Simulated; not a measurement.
# Habitual settings against a tight run: ZrO2 (P1, 6 atoms in the cell)

Self-consistent single point.

```
ZrO2
1.0
    4.86771     0.00000     0.00000
    0.00000     4.86771     0.00000
    0.00000     0.00000     3.25880
Zr O
2 4
Cartesian
  0.04300   0.03959   0.05450
  2.33161   2.52570   1.63474
  3.43168   1.45819  -0.11659
  1.55140   3.36414   0.09034
  0.90273   0.91175   1.59780
  3.90885   3.86991   1.62741
```

Computed with LDA (PW92), PAW files made with PBE (plane waves).

Base settings: basis.ecutwfc = 420 eV; kpoints.mp_grid.grid = 4 4 5; hamiltonian.xc = lda; hamiltonian.pseudopotentials = {kind: paw} (the program's default PAW files); scf.occupations.method = fixed.

Tight run (finer mesh or higher cutoff; not a proven limit): basis.ecutwfc: 420 eV → 590 eV; kpoints.mp_grid.grid: 4 4 5 → 6 6 7; scf.convergence.dr2_threshold: default (1e-07 eV) → 1e-09 eV. It gave top of the valence band (on the code's own zero) 8.88 eV; gap on the k-point mesh 3.26 eV; pressure -3.92 GPa; largest force (vector length) 3.366 eV/Å.

Quick runs, as changes from the base:
- A: the base itself
- B: basis.ecutwfc: 420 eV → 335 eV; kpoints.mp_grid.grid: 4 4 5 → 6 6 6; scf.occupations.method: fixed → methfessel_paxton; scf.occupations.width: default → 0.2 eV
- C: basis.ecutwfc: 420 eV → 335 eV; kpoints.mp_grid.grid: 4 4 5 → 2 2 2; scf.occupations.method: fixed → methfessel_paxton; kpoints.mp_grid.shift: default → 0.5 0.5 0.5; scf.occupations.width: default → 0.5 eV
- D: basis.ecutwfc: 420 eV → 250 eV; kpoints.mp_grid.grid: 4 4 5 → 3 3 3; scf.convergence.dr2_threshold: default (1e-07 eV) → 0.001 eV
- E: kpoints.mp_grid.grid: 4 4 5 → 2 2 2; hamiltonian.xc: lda → hse06 [HSE06]

Dashes: energy of E, another energy zero; count of E, another kind of functional, whose work the count does not hold.

Gaps are read on each run's own mesh, which may miss the band edges.

† marks runs with another functional, U, potentials or spin treatment: their distance from the tight run is not a convergence error alone.

The count of work is k-points × plane waves × bands × iterations; it is no time. 

Pressures in the table are the program's without its Pulay estimate, at a fixed set of plane waves; the tight run's value above holds the estimate.

The starting cell comes from a database of computed structures (which also holds hypothetical and non-ambient phases and stackings), without a prior relaxation at this level. Its atoms were displaced at random from the sites of space group no. 136. In the base run, with a pressure of about -4 GPa the cell is away from its equilibrium volume at this level. In the base run, forces exceed 1 eV/Å.

| run | energy less tight (meV/atom) | pressure less tight (GPa) | largest miss in a force vector (eV/Å) | gap on the mesh less tight (eV) | count of work / tight |
|---|---|---|---|---|---|
| A | 3.5 | -0.52 | 0.002 | 0.029 | 0.16 |
| B | 83.1 | -7.79 | 0.020 | 0.020 | 0.31 |
| C | 45.2 | -8.39 | 0.443 | 0.811 | 0.012 |
| D | 1059.0 | -62.54 | 0.261 | 0.074 | 0.015 |
| E† | – | 5.77 | 0.497 | 1.594 | – |

Among the runs at the tight run's level, the energy misses run from 3.5 to 1059.0 meV/atom.

Left out of this page: 2 runs of the series outside the window shown, repeating another row's setting, or not comparable.

Keys are those of the program.
